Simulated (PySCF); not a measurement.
Gas-phase reaction: WOF4 + 2 F ⇌ WF6 + O

Computed with PySCF (xtb for GFN2) and rigid-rotor harmonic-oscillator thermochemistry at 1 bar. † marks an energy on the PBE0/def2-TZVP geometry and frequencies; other levels use their own. MP2 and CCSD(T) freeze the core. Open shells (unrestricted): F (multiplicity 2, electronic degeneracy 6), O (multiplicity 3, electronic degeneracy 9); the rest are closed-shell singlets. GFN2 has no spin-polarisation term. Spin-orbit splitting is ignored; it lowers the true energy and changes the entropy of F, O. B3LYP is the form with VWN-RPA correlation. W: scalar-relativistic def2 core potential, no spin-orbit coupling. MP2 isn't extrapolated to the basis-set limit; its ΔH°(298 K) is -213.7 kJ in def2-SVP and -222.4 kJ in def2-TZVPP. CCSD(T) isn't extrapolated to the basis-set limit. The harmonic model lacks anharmonicity and excited electronic states, which grow with temperature; levels with a mode under 35 cm⁻¹ are left out. Soft modes under 120 cm⁻¹ make the harmonic entropy rough for WOF4. Warning, large T1 diagnostic: WF6, WOF4 (CCSD(T)/def2-SVP†).

```tsv
level	ΔE electronic, kJ	ΔH°(298 K), kJ	ΔS°(298 K), J/K	ΔG°(1000 K), kJ
B3LYP/def2-TZVP†	-257	-255	-148	-109
CCSD(T)/def2-SVP†	-232	-230	-148	-84
GFN2-xTB	-230	-229	-136	-96
HF/def2-TZVP†	-210	-209	-148	-62
M06-2X/def2-TZVP†	-246	-244	-148	-98
MP2/def2-TZVPP†	-224	-222	-148	-76
PBE0/def2-QZVP†	-256	-254	-148	-108
PBE0/def2-TZVP	-254	-252	-148	-106
r2SCAN/def2-TZVP†	-279	-277	-148	-131
LDA/def2-TZVP†	-351	-349	-148	-203
```
ΔH° is lowest at LDA/def2-TZVP† and highest at HF/def2-TZVP†. No reference value is set beside these.
